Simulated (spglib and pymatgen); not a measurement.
An unreduced description of a crystal follows.

```cif
data_Eu2Zn26
_chemical_formula_sum 'Eu2 Zn26'
_space_group_name_H-M_alt 'P 1'
_space_group_IT_number 1
_cell_length_a 8.63505
_cell_length_b 8.63505
_cell_length_c 8.63505
_cell_angle_alpha 90.000
_cell_angle_beta 60.000
_cell_angle_gamma 60.000
loop_
_space_group_symop_operation_xyz
  'x, y, z'
loop_
_atom_site_label
_atom_site_type_symbol
_atom_site_fract_x
_atom_site_fract_y
_atom_site_fract_z
_atom_site_occupancy
Eu1 Eu 0.88152 0.47721 0.26715 1
Eu2 Eu 0.88152 0.97721 0.76715 1
Zn1 Zn 0.38152 0.22721 0.51715 1
Zn2 Zn 0.62550 0.28335 0.57329 1
Zn3 Zn 0.38152 0.02733 0.07329 1
Zn4 Zn 0.38152 0.17107 0.81727 1
Zn5 Zn 0.02526 0.02733 0.31727 1
Zn6 Zn 0.38152 0.78335 0.31727 1
Zn7 Zn 0.13754 0.17107 0.46101 1
Zn8 Zn 0.38152 0.28335 0.21703 1
Zn9 Zn 0.02526 0.28335 0.81727 1
Zn10 Zn 0.73778 0.17107 0.21703 1
Zn11 Zn 0.73778 0.92709 0.46101 1
Zn12 Zn 0.38152 0.42709 0.96101 1
Zn13 Zn 0.62550 0.92709 0.21703 1
Zn14 Zn 0.38152 0.67107 0.71703 1
Zn15 Zn 0.02526 0.52733 0.57329 1
Zn16 Zn 0.73778 0.42709 0.71703 1
Zn17 Zn 0.73778 0.67107 0.96101 1
Zn18 Zn 0.13754 0.67107 0.31727 1
Zn19 Zn 0.62550 0.42709 0.07329 1
Zn20 Zn 0.62550 0.78335 0.71703 1
Zn21 Zn 0.02526 0.78335 0.07329 1
Zn22 Zn 0.38152 0.72721 0.01715 1
Zn23 Zn 0.38152 0.92709 0.57329 1
Zn24 Zn 0.13754 0.52733 0.81727 1
Zn25 Zn 0.13754 0.02733 0.96101 1
Zn26 Zn 0.38152 0.52733 0.46101 1
```

Q: Reduce this cell to its standard setting and name the space group.

A: Cubic, point group m-3m, Pearson symbol cF112; the primitive cell holds 28 atoms. Sites, in one of the equivalent choices of origin:

Space group Fm-3c (No. 226); a = 12.2118 Å, b = 12.2118 Å, c = 12.2118 Å, α = 90.00°, β = 90.00°, γ = 90.00°

```json
[
 {"atom": "Eu", "site": "8a", "symmetry": "432", "x": "0.2500", "y": "0.2500", "z": "0.2500"},
 {"atom": "Zn", "site": "96i", "symmetry": "m..", "x": "0.0000", "y": "0.1781", "z": "0.1220"},
 {"atom": "Zn", "site": "8b", "symmetry": "m-3.", "x": "0.0000", "y": "0.0000", "z": "0.0000"}
]
```

Coordinates from mp-669703 of the Materials Project (computed, not measured). By spglib and pymatgen, symprec 0.01 Å.
